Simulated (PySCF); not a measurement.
H2I2Si, singlet, geometry from GFN2-xTB (core potentials on I); MN15/def2-SV(P) run with PySCF.

PySCF was given this input:
```python
from pyscf import gto, scf, dft

mol = gto.M(
    atom='''
Si    0.002634   -1.216154    0.045901
I     2.007834    0.202067   -0.015650
I    -2.008692    0.193985    0.000701
H     0.009188   -1.936042    1.300149
H    -0.000602   -2.028559   -1.150513
''',
    basis='def2-sv(p)',
    ecp={'I': 'def2-sv(p)'},
    charge=0,
    spin=0,
    verbose=4,
)

mf = dft.RKS(mol)
mf.xc = 'mn15'
mf.grids.atom_grid = (150, 974)
mf.kernel()
mf.analyze()
```

Write the output that PySCF gives for this input, abridged.


```
PySCF version 2.14.0

[INPUT] verbose = 4
[INPUT] num. atoms = 5
[INPUT] num. electrons = 66
[INPUT] charge = 0
[INPUT] spin (= nelec alpha-beta = 2S) = 0
[INPUT] symmetry False subgroup None
[INPUT] Mole.unit = angstrom
[INPUT] Symbol           X                Y                Z      unit          X                Y                Z       unit  Magmom
[INPUT]  1 Si     0.002634000000  -1.216154000000   0.045901000000 AA    0.004977538612  -2.298197985294   0.086740318844 Bohr   0.0
[INPUT]  2 I      2.007834000000   0.202067000000  -0.015650000000 AA    3.794256363590   0.381851288812  -0.029574213849 Bohr   0.0
[INPUT]  3 I     -2.008692000000   0.193985000000   0.000701000000 AA   -3.795877748605   0.366578522274   0.001324698013 Bohr   0.0
[INPUT]  4 H      0.009188000000  -1.936042000000   1.300149000000 AA    0.017362803633  -3.658589145655   2.456925531127 Bohr   0.0
[INPUT]  5 H     -0.000602000000  -2.028559000000  -1.150513000000 AA   -0.001137615127  -3.833420937522  -2.174154472752 Bohr   0.0

nuclear repulsion = 260.068663864248
number of shells = 32
number of NR pGTOs = 166
number of NR cGTOs = 74
basis = def2-sv(p)
ecp = {'I': 'def2-sv(p)'}

******** <class 'pyscf.dft.rks.RKS'> ********
method = RKS
initial guess = minao
damping factor = 0
level_shift factor = 0
DIIS = <class 'pyscf.scf.diis.CDIIS'>
diis_start_cycle = 1
diis_space = 8
diis_damp = 0
SCF conv_tol = 1e-09
SCF conv_tol_grad = None
SCF max_cycles = 50
direct_scf = True
direct_scf_tol = 1e-13
XC library pyscf.dft.libxc version 7.1.2
    S. Lehtola, C. Steigemann, M. J. T. Oliveira, and M. A. L. Marques,  SoftwareX 7, 1–5 (2018)
XC functionals = mn15
    H. S. Yu, X. He, S. L. Li, and D. G. Truhlar,  Chem. Sci. 7, 5032–5051 (2016)
    H. S. Yu, X. He, S. L. Li, and D. G. Truhlar,  Chem. Sci. 7, 5032–5051 (2016)
radial grids:
    Treutler-Ahlrichs [JCP 102, 346 (1995); DOI:10.1063/1.469408] (M4) radial grids

becke partition: Becke, JCP 88, 2547 (1988); DOI:10.1063/1.454033
pruning grids: <function nwchem_prune>
grids dens level: 3
symmetrized grids: False
atomic radii adjust function: <function treutler_atomic_radii_adjust>
User specified grid scheme (150, 974)
small_rho_cutoff = 0
Set gradient conv threshold to 3.16228e-05
Initial guess from minao.
tot grids = 383536
init E= -822.952311799531
  HOMO = -1.01294112407196  LUMO = -0.925634269845673  gap/eV = 2.37574
cycle= 1 E= -881.026874886792  delta_E= -58.1  |g|= 4.87  |ddm|= 12.2
  HOMO = 0.0332731249385229  LUMO = 0.0470201931998078  gap/eV = 0.37408
cycle= 2 E= -877.682171834455  delta_E= 3.34  |g|= 4.74  |ddm|= 15.2
  HOMO = -0.0508859524418668  LUMO = 0.0800240709978723  gap/eV = 3.56224
cycle= 3 E= -883.532101827869  delta_E= -5.85  |g|= 1.39  |ddm|= 12.3
  HOMO = -0.277176636173309  LUMO = -0.0972404151711811  gap/eV = 4.89631
cycle= 4 E= -884.320826677206  delta_E= -0.789  |g|= 0.628  |ddm|= 3.59
  HOMO = -0.275702048065091  LUMO = -0.0169416323822524  gap/eV = 7.04123
cycle= 5 E= -884.463499070302  delta_E= -0.143  |g|= 0.156  |ddm|= 1.02
  HOMO = -0.300325732441069  LUMO = -0.036030705929589  gap/eV = 7.19183
cycle= 6 E= -884.472111586893  delta_E= -0.00861  |g|= 0.0361  |ddm|= 0.252
  HOMO = -0.297032634027339  LUMO = -0.029060750373996  gap/eV = 7.29189
cycle= 7 E= -884.472602684975  delta_E= -0.000491  |g|= 0.00942  |ddm|= 0.0708
  HOMO = -0.296760572469055  LUMO = -0.029275365874912  gap/eV = 7.27864
cycle= 8 E= -884.472636048839  delta_E= -3.34e-05  |g|= 0.00106  |ddm|= 0.0151
  HOMO = -0.296825126699392  LUMO = -0.0294705753595996  gap/eV = 7.27509
cycle= 9 E= -884.472636598542  delta_E= -5.5e-07  |g|= 0.000177  |ddm|= 0.00227
  HOMO = -0.296804664780618  LUMO = -0.0294461687183269  gap/eV = 7.27520
cycle= 10 E= -884.472636613968  delta_E= -1.54e-08  |g|= 2.64e-05  |ddm|= 0.000542
  HOMO = -0.296802641076098  LUMO = -0.0294448325834349  gap/eV = 7.27518
cycle= 11 E= -884.472636614675  delta_E= -7.07e-10  |g|= 8.24e-06  |ddm|= 0.000116
  HOMO = -0.296803655350652  LUMO = -0.0294445504678156  gap/eV = 7.27521
Extra cycle  E= -884.4726366147  delta_E= -2.5e-11  |g|= 4.94e-06  |ddm|= 2.66e-05
converged SCF energy = -884.4726366147
**** SCF Summaries ****
Total Energy =                        -884.472636614699923
Nuclear Repulsion Energy =             260.068663864247526
One-electron Energy =                -1955.590190455332049
Two-electron Energy =                  811.048889976384658
Two-electron Coulomb Energy =          875.490367202197490
DFT Exchange-Correlation Energy =      -64.441477225812861
HOMO-LUMO gap [eV] =                     7.275211808928528
**** MO energy ****
MO #1   energy= -65.32151795417    occ= 2
MO #2   energy= -6.5571361107346   occ= 2
MO #3   energy= -6.55712938299839  occ= 2
MO #4   energy= -5.23301013957252  occ= 2
MO #5   energy= -4.70223424451384  occ= 2
MO #6   energy= -4.70221798968945  occ= 2
MO #7   energy= -4.68963061129632  occ= 2
MO #8   energy= -4.68961347304465  occ= 2
MO #9   energy= -4.68909423581613  occ= 2
MO #10  energy= -4.68909312684547  occ= 2
MO #11  energy= -3.75872282651232  occ= 2
MO #12  energy= -3.75675005744133  occ= 2
MO #13  energy= -3.75362576553784  occ= 2
MO #14  energy= -1.92836981720138  occ= 2
MO #15  energy= -1.92833113529097  occ= 2
MO #16  energy= -1.92444032468905  occ= 2
MO #17  energy= -1.92442353876347  occ= 2
MO #18  energy= -1.92402195742046  occ= 2
MO #19  energy= -1.92399740546179  occ= 2
MO #20  energy= -1.91360001021865  occ= 2
MO #21  energy= -1.91359882465961  occ= 2
MO #22  energy= -1.91359696357632  occ= 2
MO #23  energy= -1.91359653863735  occ= 2
MO #24  energy= -0.768759729933631 occ= 2
MO #25  energy= -0.746152050493767 occ= 2
MO #26  energy= -0.578392177696728 occ= 2
MO #27  energy= -0.441094232769615 occ= 2
MO #28  energy= -0.399340826444029 occ= 2
MO #29  energy= -0.383326937372459 occ= 2
MO #30  energy= -0.316980121236933 occ= 2
MO #31  energy= -0.307592612495595 occ= 2
MO #32  energy= -0.306914594134195 occ= 2
MO #33  energy= -0.296803655350652 occ= 2
MO #34  energy= -0.0294445504678156 occ= 0
MO #35  energy= -0.00802398976035931 occ= 0
MO #36  energy= 0.0573298269585118 occ= 0
MO #37  energy= 0.0608835041973766 occ= 0
MO #38  energy= 0.192039220493828  occ= 0
MO #39  energy= 0.239655651637218  occ= 0
MO #40  energy= 0.277069383237508  occ= 0
MO #41  energy= 0.29871063853046   occ= 0
Dipole moment(X, Y, Z, Debye):  0.00231, -1.06438,  0.04018
```
